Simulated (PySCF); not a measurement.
Gas-phase reaction: BH3 + Cl2 ⇌ BHCl2 + H2

Computed with PySCF and rigid-rotor harmonic-oscillator thermochemistry at 1 bar. † marks an energy on the PBE0/def2-TZVP geometry and frequencies; other levels use their own. MP2 and CCSD(T) freeze the core. 6-31G* has spherical d functions here. All species are closed-shell singlets. B3LYP is the form with VWN-RPA correlation. MP2 isn't extrapolated to the basis-set limit; its ΔH°(298 K) is -408.0 kJ in def2-SVP and -375.0 kJ in def2-TZVPP. CCSD(T) isn't extrapolated to the basis-set limit; its ΔH°(298 K) is -388.0 kJ in def2-SVP and -355.6 kJ in def2-TZVPP. The harmonic model lacks anharmonicity and excited electronic states, which grow with temperature; levels with a mode under 35 cm⁻¹ are left out.

| level | ΔE electronic, kJ | ΔH°(298 K), kJ | ΔS°(298 K), J/K | ΔG°(600 K), kJ |
|---|---|---|---|---|
| B3LYP/6-31G* | -350 | -355 | -14 | -348 |
| B3LYP/def2-TZVP† | -332 | -338 | -13 | -331 |
| BLYP/def2-TZVP† | -328 | -333 | -13 | -327 |
| CCSD(T)/def2-TZVPP† | -350 | -356 | -13 | -349 |
| HF/6-31G* | -345 | -350 | -13 | -343 |
| HF/def2-TZVP† | -327 | -332 | -13 | -326 |
| MP2/def2-TZVPP† | -370 | -375 | -13 | -369 |
| PBE0/def2-QZVP† | -344 | -349 | -13 | -343 |
| r2SCAN/def2-TZVP† | -360 | -366 | -13 | -359 |
| ωB97X-V/def2-TZVP† | -343 | -348 | -13 | -342 |
ΔH° is lowest at MP2/def2-TZVPP† and highest at HF/def2-TZVP†. No reference value is set beside these.
